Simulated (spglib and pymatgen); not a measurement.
La₄C₂Br₅ structure problem

```
CELL_PARAMETERS angstrom
     -2.01445     4.16265     9.16831
      2.01445    -4.16265     9.16831
      2.01445     4.16265    -9.16831
ATOMIC_POSITIONS crystal
  La 0.20474 0.50000 0.70474
  La 0.79526 0.50000 0.29526
  La 0.83555 0.83555 0.00000
  La 0.16445 0.16445 0.00000
  C  0.03872 0.03872 0.00000
  C  0.96128 0.96128 0.00000
  Br 0.44384 0.66563 0.77821
  Br 0.55616 0.33437 0.22179
  Br 0.88742 0.66563 0.22179
  Br 0.11258 0.33437 0.77821
  Br 0.50000 0.00000 0.50000
```

Problem. Write the same structure as an XYZ file.

Solution. 
```xyz
11
Lattice="-2.0145 4.1626 9.1683 2.0145 -4.1626 9.1683 2.0145 4.1626 -9.1683" Properties=species:S:1:pos:R:3 pbc="T T T"
La     2.0145     1.7045     0.0000
La     0.0000     2.4581     9.1683
La     0.0000     0.0000    15.3212
La     0.0000     0.0000     3.0155
C      0.0000     0.0000     0.7100
C      0.0000     0.0000    17.6266
Br     2.0145     2.3162     3.0371
Br     0.0000     1.8465     6.1312
Br     0.0000     1.8465    12.2054
Br     2.0145     2.3162    -3.0371
Br     0.0000     4.1626     0.0000
```

Structure: Materials Project mp-569873, relaxed with DFT. Worked out with spglib and pymatgen to 0.01 Å.
